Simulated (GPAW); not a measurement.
## STM contrast on 1T-CdClBr monolayer

Aim: Tersoff-Hamann images of 1T-CdClBr monolayer at several biases.

Calculated with GPAW 26.7.0; GPAW, PAW setups; layer in a repeated cell with vacuum, relaxation of atoms and in-plane cell, in the first sound run; inputs show where later runs differ.

### 1. Starting point

The cell holds 3 atoms: 1 Br, 1 Cd and 1 Cl. Its edges and angles: a = 3.990 Å, b = 3.990 Å, c = 16.074 Å, α = 90.0°, β = 90.0°, γ = 120.0°. Vacuum lies along c.

Structure file:

```cif
data_structure
_symmetry_space_group_name_H-M 'P 1'
_symmetry_Int_Tables_number 1
_cell_length_a 3.9900
_cell_length_b 3.9900
_cell_length_c 16.0739
_cell_angle_alpha 90.000
_cell_angle_beta 90.000
_cell_angle_gamma 120.000
_cell_volume 221.61
loop_
_atom_site_label
_atom_site_type_symbol
_atom_site_fract_x
_atom_site_fract_y
_atom_site_fract_z
_atom_site_occupancy
Br1 Br 0.66667 0.33333 0.43549 1
Cd2 Cd 0.00000 0.00000 0.50886 1
Cl3 Cl 0.33333 0.66667 0.56451 1
```

### 2. Relaxing the atoms

The atoms are relaxed first, since the surface dipole, and with it the work function, follows the positions of the outer layers.

Contents of run.py:

```python
import json
import numpy as np
from ase import Atoms
from ase.filters import FrechetCellFilter
from ase.optimize import BFGS
from gpaw import GPAW, PW

slab = Atoms(
    ['Br', 'Cd', 'Cl'],
    positions=[
        [1.99500, 1.15181, 7.00000],
        [0.00000, 0.00000, 8.17943],
        [-0.00000, 2.30363, 9.07385]],
    cell=[[3.99, 0.0, 0.0], [-1.995, 3.45544, 0.0], [0.0, 0.0, 16.0739]],
    pbc=[True, True, True])

slab.calc = GPAW(mode=PW(600), xc='PBE', kpts={'size': (9, 9, 1), 'gamma': True},
                 occupations={'name': 'fermi-dirac', 'width': 0.05}, nbands='160%',
                 convergence={'density': 1e-05}, maxiter=200,
                 symmetry={'tolerance': 1e-3}, txt='slab.txt')
result = {}
# The in-plane cell is free; stress needs a cell that repeats along all three vectors
path = []
opt = BFGS(FrechetCellFilter(slab, mask=[1, 1, 0, 0, 0, 1]), maxstep=0.2)
opt.attach(lambda: path.append((slab.get_potential_energy(), slab.positions.tolist(), slab.get_forces().tolist())))
result['relaxed'] = bool(opt.run(fmax=0.02, steps=45))
result['path'] = path
result['cell'] = slab.cell.tolist()
print('in-plane lattice', slab.cell.cellpar().round(4)[[0, 1, 5]])
energy = slab.get_potential_energy()
fermi = slab.calc.get_fermi_level()
v = slab.calc.get_electrostatic_potential().mean((0, 1)) - fermi
n = slab.calc.get_pseudo_density().mean((0, 1))
L = slab.cell[2, 2]
z = np.arange(len(v)) * L / len(v)
low, high = slab.positions[:, 2].min(), slab.positions[:, 2].max()
below, above = np.interp([low - 4.8, high + 4.8], z, v)
slopes = [np.interp(x, z, np.gradient(v, z)) for x in (low - 4.8, high + 4.8)]
eps = np.array([[slab.calc.get_eigenvalues(k, s) for k in range(len(slab.calc.get_ibz_k_points()))]
                for s in range(slab.calc.get_number_of_spins())]) - fermi
top, bottom = eps[eps < 0].max(), eps[eps > 0].min()
dipole = slab.get_dipole_moment()[2]
print(f'energy {energy:.4f} eV, Fermi level {fermi:.4f} eV, dipole {dipole:.5f} e A')
print(f'potential 4.8 A off the faces, from the Fermi level: lower {below:.4f} eV, upper {above:.4f} eV')
print(f'slope of the potential there: lower {slopes[0]:.5f}, upper {slopes[1]:.5f} eV/A')
print(f'nearest levels on the mesh: {top:.4f} and {bottom:.4f} eV')
print('magnetic moment', round(slab.get_magnetic_moment(), 3))
result.update(energy=energy, fermi=fermi, dipole=dipole, below=below, above=above, slopes=slopes, edges=[top, bottom],
              z=z.tolist(), v=v.tolist(), n=n.tolist(), positions=slab.positions.tolist(),
              forces=slab.get_forces(apply_constraint=False).tolist(), moments=slab.get_magnetic_moments().tolist())
json.dump(result, open('result.json', 'w'))
```

Run with:

```bash
$ OMP_NUM_THREADS=1 OPENBLAS_NUM_THREADS=1 python run.py
```

What it wrote:

```text
Step          Energy          fmax
BFGS:    0       -5.969464        3.202841
BFGS:    1       -6.426983        2.479725
BFGS:    2       -7.076424        0.991815
BFGS:    3       -7.148935        0.573887
BFGS:    4       -7.168226        0.432364
BFGS:    5       -7.184318        0.524200
BFGS:    6       -7.218167        0.594884
BFGS:    7       -7.257956        0.528178
BFGS:    8       -7.292196        0.350607
BFGS:    9       -7.309005        0.366576
BFGS:   10       -7.313053        0.283531
BFGS:   11       -7.316102        0.171224
BFGS:   12       -7.318762        0.072941
BFGS:   13       -7.319362        0.020293
BFGS:   14       -7.319412        0.003328
in-plane lattice [  3.9806   3.9806 120.    ]
energy -7.3194 eV, Fermi level -2.3417 eV, dipole -0.01856 e A
potential 4.8 A off the faces, from the Fermi level: lower 5.6073 eV, upper 5.6601 eV
slope of the potential there: lower -0.01521, upper -0.01519 eV/A
nearest levels on the mesh: -1.7670 and 1.5355 eV
magnetic moment 0.0
```

Wall time 6.5 min (1 thread of Intel Xeon Platinum 8488C (Sapphire Rapids), shared host); peak memory 0.37 GiB.

This step gave:

* dipole along the normal: -0.01856 e·Å
* levels nearest the Fermi level on the mesh: -1.767, 1.535 eV from the Fermi level

The electrostatic potential energy of an electron (without an applied field's), less the Fermi level, planar mean by z:

z (Å), electrostatic potential energy of an electron (without an applied field's), less the Fermi level, planar mean (eV) and a bar from the least value:
```
        0        5.6 ##############################
        1        5.6 ##############################
        2        5.6 ##############################
        3        5.6 ##############################
        4        5.6 ##############################
        5        5.3 #############################
        6       -1.1 #################
        7       -4.9 ##########
        8       -9.9 
        9       -3.4 #############
       10       -1.5 ################
       11        5.4 ##############################
       12        5.7 ##############################
       13        5.7 ##############################
       14        5.7 ##############################
       15        5.7 ##############################
```

Table of pseudo valence density, planar mean by z:

z (Å), pseudo valence density, planar mean (e/Å³) and a bar from the least value:
```
     0.00      0.000 
     0.50      0.000 
     0.84      0.000 
     1.34      0.000 
     1.67      0.000 
     2.18      0.000 
     2.51      0.000 
     3.01      0.000 
     3.52      0.000 
     3.85      0.000 
     4.35      0.002 
     4.69      0.006 
     5.19      0.031 #
     5.53      0.086 ###
     6.03      0.263 #########
     6.53      0.282 ##########
     6.86      0.329 ###########
     7.37      0.309 ###########
     7.70      0.440 ###############
     8.20      0.868 ##############################
     8.54      0.515 ##################
     9.04      0.381 #############
     9.38      0.371 #############
     9.88      0.339 ############
    10.38      0.126 ####
    10.72      0.043 #
    11.22      0.008 
    11.55      0.003 
    12.06      0.000 
    12.39      0.000 
    12.89      0.000 
    13.39      0.000 
    13.73      0.000 
    14.23      0.000 
    14.57      0.000 
    15.07      0.000 
    15.40      0.000 
    15.91      0.000
```

The relaxation lowered the energy of the cell by 1.35 eV (energies extrapolated to zero smearing; the optimiser's log prints free energies). The largest force left on a free atom is 0.0033 eV/Å.

### 3. The slab's potential

The work function is the vacuum plateau of the electrostatic potential less the Fermi level; a dipole layer lets the two faces have plateaus of their own.

This step: GPAW, PAW setups; slab in vacuum (GPAW 26.7.0).

The cell differs from the one that the last finished run ended in (c 16.074 → 17.001 Å).

Contents of run.py:

```python
import json
import numpy as np
from ase import Atoms
from ase.dft.stm import STM
from gpaw import GPAW, PW

slab = Atoms(
    ['Br', 'Cd', 'Cl'],
    positions=[
        [1.99030, 1.14910, 7.00000],
        [0.00000, -0.00000, 8.59784],
        [-0.00000, 2.29820, 10.00106]],
    cell=[[3.9806, -0.0, 0.0], [-1.9903, 3.4473, 0.0], [0.0, 0.0, 17.0011]],
    pbc=[True, True, False])

slab.calc = GPAW(mode=PW(400), xc='PBE', kpts={'size': (9, 9, 1), 'gamma': True},
                 occupations={'name': 'fermi-dirac', 'width': 0.05}, nbands='160%',
                 convergence={'density': 1e-05}, maxiter=200,
                 poissonsolver={'dipolelayer': 'xy'},
                 symmetry={'tolerance': 1e-3}, txt='slab.txt')
result = {}
energy = slab.get_potential_energy()
fermi = slab.calc.get_fermi_level()
v = slab.calc.get_electrostatic_potential().mean((0, 1)) - fermi
n = slab.calc.get_pseudo_density().mean((0, 1))
L = slab.cell[2, 2]
z = np.arange(len(v)) * L / len(v)
low, high = slab.positions[:, 2].min(), slab.positions[:, 2].max()
below, above = np.interp([low - 4.8, high + 4.8], z, v)
slopes = [np.interp(x, z, np.gradient(v, z)) for x in (low - 4.8, high + 4.8)]
eps = np.array([[slab.calc.get_eigenvalues(k, s) for k in range(len(slab.calc.get_ibz_k_points()))]
                for s in range(slab.calc.get_number_of_spins())]) - fermi
top, bottom = eps[eps < 0].max(), eps[eps > 0].min()
dipole = slab.get_dipole_moment()[2]
print(f'energy {energy:.4f} eV, Fermi level {fermi:.4f} eV, dipole {dipole:.5f} e A')
print(f'potential 4.8 A off the faces, from the Fermi level: lower {below:.4f} eV, upper {above:.4f} eV')
print(f'slope of the potential there: lower {slopes[0]:.5f}, upper {slopes[1]:.5f} eV/A')
print(f'nearest levels on the mesh: {top:.4f} and {bottom:.4f} eV')
print('magnetic moment', round(slab.get_magnetic_moment(), 3))
result.update(energy=energy, fermi=fermi, dipole=dipole, below=below, above=above, slopes=slopes, edges=[top, bottom],
              z=z.tolist(), v=v.tolist(), n=n.tolist(), positions=slab.positions.tolist(),
              forces=slab.get_forces(apply_constraint=False).tolist(), moments=slab.get_magnetic_moments().tolist())

# Images need the states of the whole zone, up to time reversal
slab.calc = slab.calc.fixed_density(symmetry={'point_group': False}, txt='states.txt', nbands='280%',
                                    convergence={'bands': 'CBM+2.3'})
stm = STM(slab)
result['stm'] = []
for bias in [-1.5, 2.0]:
    height = high + 3.0
    current = stm.get_averaged_current(bias, height)
    x, y, h = stm.scan(bias, current)
    i, f = divmod(height / L * stm.ldos.shape[2], 1)
    I = abs((1 - f) * stm.ldos[:, :, int(i)] + f * stm.ldos[:, :, int(i) + 1])
    print(f'bias {bias} V: mean current at 3.0 A {current:.4e}, corrugation {np.ptp(h):.4f} A')
    result['stm'].append(dict(bias=bias, current=current, h=(h - high).tolist(), I=I.tolist()))
json.dump(result, open('result.json', 'w'))
```

What it wrote:

```text
energy -7.1827 eV, Fermi level -2.3259 eV, dipole -0.01370 e A
potential 4.8 A off the faces, from the Fermi level: lower 5.3495 eV, upper 5.5295 eV
slope of the potential there: lower -0.00007, upper 0.00005 eV/A
nearest levels on the mesh: -1.9657 and 1.3368 eV
magnetic moment 0.0
bias -1.5 V: mean current at 3.0 A 0.0000e+00, corrugation 0.0000 A
bias 2.0 V: mean current at 3.0 A 1.8395e-05, corrugation 0.1638 A
```

Run time: 50 s. Hardware: 1 thread; peak memory 0.38 GiB.

Numbers from this step:

| Item | Value |
| --- | --- |
| dipole along the normal | -0.01370 e·Å |
| levels nearest the Fermi level on the mesh | -1.966, 1.337 eV from the Fermi level |
| upper work function | 5.530 eV |
| lower work function | 5.349 eV |
| corrugation 2 | 0.1638 Å |
| upper ionisation energy | 7.495 eV |

The electrostatic potential energy of an electron (without an applied field's), less the Fermi level, planar mean by z:

| z (Å) | electrostatic potential energy of an electron (without an applied field's), less the Fermi level, planar mean (eV) |
| --- | --- |
| 0 | 5.44 |
| 1 | 5.35 |
| 2 | 5.35 |
| 3 | 5.35 |
| 4 | 5.35 |
| 5 | 5.28 |
| 6 | 3.61 |
| 7 | -10.7 |
| 8 | -3.61 |
| 9 | -6.53 |
| 10 | -10.8 |
| 11 | 4.31 |
| 12 | 5.49 |
| 13 | 5.53 |
| 14 | 5.53 |
| 15 | 5.53 |
| 16 | 5.53 |

Pseudo valence density, planar mean against z:

| z (Å) | pseudo valence density, planar mean (e/Å³) |
| --- | --- |
| 0.00 | 0 |
| 0.43 | 0 |
| 0.85 | 0 |
| 1.28 | 0 |
| 1.91 | 0 |
| 2.34 | 0 |
| 2.76 | 2.8e-6 |
| 3.19 | 1.2e-5 |
| 3.61 | 4.8e-5 |
| 4.04 | 1.9e-4 |
| 4.46 | 7.1e-4 |
| 4.89 | 0.00276 |
| 5.53 | 0.0214 |
| 5.95 | 0.0807 |
| 6.38 | 0.229 |
| 6.80 | 0.291 |
| 7.23 | 0.316 |
| 7.65 | 0.316 |
| 8.08 | 0.383 |
| 8.71 | 0.830 |
| 9.14 | 0.405 |
| 9.56 | 0.389 |
| 9.99 | 0.335 |
| 10.41 | 0.316 |
| 10.84 | 0.123 |
| 11.26 | 0.0310 |
| 11.90 | 0.00358 |
| 12.33 | 8.7e-4 |
| 12.75 | 2.1e-4 |
| 13.18 | 5.4e-5 |
| 13.60 | 1.4e-5 |
| 14.03 | 3.8e-6 |
| 14.45 | 1.4e-6 |
| 14.88 | 0 |
| 15.51 | 0 |
| 15.94 | 0 |
| 16.36 | 0 |
| 16.79 | 0 |

Tip height over the top atom over a1 and a2. Sample bias 2 V, constant current at the mean current 3.0 Å over the top atom.

Ten even steps from '_' (2.93 Å) to '@' (3.09 Å):
```
::::::--====++++********++++====--::::::
::::--==++++**##########**++++==--::::::
::--==++**####%%%%%%%%####**++==--::::::
--==++**##%%%%@@@@@@%%%%##**++==--::::::
--==++##%%%%@@@@@@@@%%%%##++==--::::::::
==++**##%%@@@@@@@@@@%%##**++==::::::::::
==++##%%@@@@@@@@@@@@%%##++==--::....::--
==**##%%@@@@@@@@@@%%##**==--::......::--
++**##%%@@@@@@@@%%##**++--::........::--
++**##%%%%%%%%%%##**++--::..______..::--
++**####%%%%####**++--::..________..::--
==++**######**++==--::..__________..::--
==++++****++++==--::..____________..::--
====++++++====--::..______________..::--
--========--::::....____________....::::
----------::::......__________......::::
::::::::::::::....................::::::
::::::::::::::::::::::::::::::::::::::::
::::::::::::::----------------::::::::::
::::::::----======++++++======----::::::
```
Columns: a1 from 0 to 0.95; rows upwards: a2 from 0 to 0.95.

Local density of states summed over the bias window over a1 and a2. Sample bias 2 V, constant height 3.0 Å over the top atom.

Ten even steps from '_' (1.62 × 1e-5 arbitrary) to '@' (2.19 × 1e-5 arbitrary):
```
::::::----====++++++++++++====----::::::
::::----==++++****##****++++==----::::::
::----==++**####%%%%####**++==----::::::
::--==++**##%%%%%%%%%%##**++==--::::::::
--==++**##%%@@@@@@@@%%##**++==--::::::::
--==++##%%@@@@@@@@@@%%##++==--::::::::::
--++**##%%@@@@@@@@%%##**++--::::....::::
==++**%%%%@@@@@@%%%%**++==--::......::--
==++##%%%%@@@@%%%%##++==--::..____..::--
==++**##%%%%%%##**++==--::..______..::--
==++**########**++==--::..________..::--
==++++******++++==--::..__________..::--
--==++++++++==----::..____________..::--
--==========--::::..______________..::::
------------::::..________________..::::
::------::::::....______________....::::
::::::::::::::....................::::::
::::::::::::::::::::::::::::::::::::::::
::::::::::::::::------------::::::::::::
::::::::::------==========------::::::::
```
Columns: a1 from 0 to 0.95; rows upwards: a2 from 0 to 0.95.

The layer is gapped, so the Fermi level lies somewhere inside the gap, set by smearing and numerics, and these work functions are no property of the material; the band edges below the vacuum level are. The potential is flat to 6.8e-5 eV/Å where it is read, so the vacuum is wide enough. At -1.5 V the search found no usable constant-current contour near the set height, since the window lies inside the gap and carries no current, so the printed corrugation is no image; it is left out.

### 4. Outcome

```
work function, upper and lower face (Fermi level placed in the gap by the smearing) : 5.530 and 5.349 eV
ionisation energy from the upper face (highest filled level on the mesh)            : 7.50 eV
electron affinity from the upper face (lowest empty Kohn-Sham level on the mesh)    : 4.19 eV
dipole along the normal                                                             : -0.0137 e Å
corrugation at 2 V                                                                  : 0.164 Å
```

At 2 V the tip height varies by 0.16 Å over the cell. Negative sample bias images filled states, positive bias empty ones. The two faces differ by 0.18 eV, the step that the slab's dipole makes (e p/(ε0 A) gives 0.18 eV), so the dipole layer is needed. The levels nearest the Fermi level on the mesh lie 3.30 eV apart, so the slab is gapped there: the smearing puts the Fermi level inside the gap, and from either face the ionisation energy is the work function plus 2.0 eV. Both are Kohn-Sham levels on the mesh, and semilocal gaps are too small, so the affinity tends to come out too large and the ionisation energy too small. The images are of Tersoff-Hamann type: an s-wave tip, no tip-sample forces, heights closer than in a microscope. The relaxation of atoms and cell ran in a fully periodic cell without the dipole layer, so the atoms of this polar layer felt a small spurious field. Biases count from a Fermi level whose place in the gap is arbitrary, so only their reach past the band edges has a meaning. The layer's cell and atoms come from the relaxation; spin-orbit coupling and temperature are left out.

[Logs are printed without paths, hosts, clocks, repeated set-up lines and the standing remarks that a program may print on its own settings, such as how far it seeks lower states.]

[Hosts, paths, dates, database ids (printed as entryN), source tags and the programs' standing remarks are cut or masked in the printed files.]
